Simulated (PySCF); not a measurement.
Gas-phase reaction: H2BNH2 = BH + H2 + NH

Energies from PySCF (xtb for GFN2), thermal terms from the rigid-rotor harmonic-oscillator model, ideal gas at 1 bar. † marks an energy on the PBE0/def2-TZVP geometry and frequencies; other levels use their own. MP2 and CCSD(T) freeze the core. 6-31G* has spherical d functions here. Open shells (unrestricted): NH (multiplicity 3); the rest are closed-shell singlets. GFN2 has no spin-polarisation term. B3LYP is the form with VWN-RPA correlation. H2BNH2: computed as isolated molecules; such fragments, hydroxides, amides, oligomers or adducts are transient or little studied in the gas. MP2 isn't extrapolated to the basis-set limit; its ΔH°(298 K) is 913.7 kJ in def2-SVP and 917.4 kJ in def2-TZVPP. CCSD(T) isn't extrapolated to the basis-set limit; its ΔH°(298 K) is 856.3 kJ in def2-SVP and 857.4 kJ in def2-TZVPP. The harmonic model lacks anharmonicity and excited electronic states, which grow with temperature; levels with a mode under 35 cm⁻¹ are left out.

```csv
level,"ΔE electronic, kJ","ΔH°(298 K), kJ","ΔS°(298 K), J/K","ΔG°(1400 K), kJ"
B3LYP/6-31G*,938,887,255,510
B3LYP/def2-TZVP†,939,888,255,510
CCSD(T)/def2-SVP†,907,856,255,479
CCSD(T)/def2-TZVPP†,908,857,255,480
GFN2-xTB,1223,1174,254,800
HF/def2-TZVP†,741,690,255,312
MP2/def2-SVP†,965,914,255,536
PBE0/def2-QZVP†,968,917,255,540
r2SCAN/def2-TZVP†,964,912,255,535
ωB97M-V/def2-TZVP†,949,898,255,520
ωB97X-V/def2-TZVP†,954,903,255,526
```
ΔH° is lowest at HF/def2-TZVP† and highest at GFN2-xTB. No reference value is set beside these.
